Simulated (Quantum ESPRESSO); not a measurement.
Convergence study of the k-point mesh for AlN (P3m1, 4 atoms in the cell)

```xyz
4
Lattice="1.5472 -2.6799 0.0000 1.5472 2.6799 0.0000 0.0000 0.0000 4.9551" Properties=species:S:1:pos:R:3 pbc="T T T"
Al     1.5472    -0.8933     2.5276
Al     1.5472     0.8933     0.0000
N      1.5472    -0.8933     4.3704
N      1.5472     0.8933     1.8928
```

Method of the run: PBE, PseudoDojo standard norm-conserving (PBE) pseudopotentials (plane waves; Quantum ESPRESSO).

Base settings: ecutwfc = 85 Ry; occupations = smearing; smearing = fermi-dirac; degauss = 0.0036749 Ry; potentials = {Al: Al.upf, N: N.upf}; K_POINTS = automatic 8 8 4 0 0 0; conv_thr = 1e-10 Ry; mixing_beta = 0.7.

The second cell is the first with its lattice scaled by 0.98.

Only quantities that move along the ladder and can be compared are tabulated.

The count of work is k-points × plane waves × bands × iterations; it is no time. 

The starting cell has typed, rounded lattice constants, without a prior relaxation at this level. Its lattice was rescaled by up to half a per cent. One atom was moved a little off its site on purpose. In the base run, with a pressure of about 7 GPa the cell is away from its equilibrium volume at this level. In the base run, forces exceed 1 eV/Å.

```tsv
K_POINTS	free energy less the last step's (meV/atom)	energy of the compressed cell less the first (meV/atom)	pressure (GPa)	largest difference of a force vector from the last step's (eV/Å)	count of work / last
automatic 2 2 1 0 0 0	243.77	55.23	7.42	0.426	0.0024
automatic 2 2 2 0 0 0	312.52	58.77	8.36	0.376	0.0052
automatic 3 3 2 0 0 0	46.83	54.86	7.36	0.078	0.0078
automatic 4 4 2 0 0 0	8.01	54.26	7.21	0.020	0.010
automatic 4 4 3 0 0 0	8.31	54.37	7.24	0.018	0.012
automatic 5 5 3 0 0 0	1.99	54.38	7.25	0.004	0.016
automatic 6 6 3 0 0 0	0.74	54.41	7.26	0.001	0.024
automatic 6 6 4 0 0 0	0.34	54.41	7.26	0.001	0.034
automatic 7 7 4 0 0 0	0.08	54.42	7.26	0.000	0.039
automatic 8 8 4 0 0 0	0.01	54.42	7.26	0.000	0.052
automatic 9 9 5 0 0 0	0.01	54.42	7.26	0.000	0.070
automatic 10 10 5 0 0 0	0.00	54.42	7.26	0.000	0.081
automatic 11 11 6 0 0 0	0.00	54.42	7.26	0.000	0.12
automatic 12 12 7 0 0 0	0.00	54.42	7.26	0.000	0.16
automatic 13 13 7 0 0 0	0.00	54.42	7.26	0.000	0.18
automatic 14 14 8 0 0 0	0.00	54.42	7.26	0.000	0.23
automatic 18 18 10 0 0 0	0.00	54.42	7.26	0.000	0.46
automatic 21 21 12 0 0 0	0.00	54.42	7.26	0.000	0.73
automatic 24 24 13 0 0 0	0.00	54.42	7.26	0.000	1.0
```

Coarsest K_POINTS that holds the pressure within 1 GPa of the last step, with all finer ones: automatic 3 3 2 0 0 0, at 0.0078 of the last step's count of work; the step before is off by 1.1 GPa.

Coarsest K_POINTS that holds the forces within 0.005 eV/Å of the last step, with all finer ones: automatic 5 5 3 0 0 0, at 0.016 of the last step's count of work; the step before is off by 0.018 eV/Å.

Coarsest K_POINTS that holds the energy of the compressed cell less the first within 1 meV/atom of the last step, with all finer ones: automatic 3 3 2 0 0 0, at 0.0078 of the last step's count of work; the step before is off by 4.3 meV/atom.

The energy difference between the two cells stays within 1 meV/atom of the last step's from automatic 3 3 2 0 0 0 on, the total only from automatic 6 6 3 0 0 0 on: much of the error is common to both cells and cancels.

Two neighbours can agree and both be off: automatic 4 4 2 0 0 0 and automatic 4 4 3 0 0 0 differ by 0.30 meV/atom in the free energy, yet lie about 8.3 meV/atom from the last step.
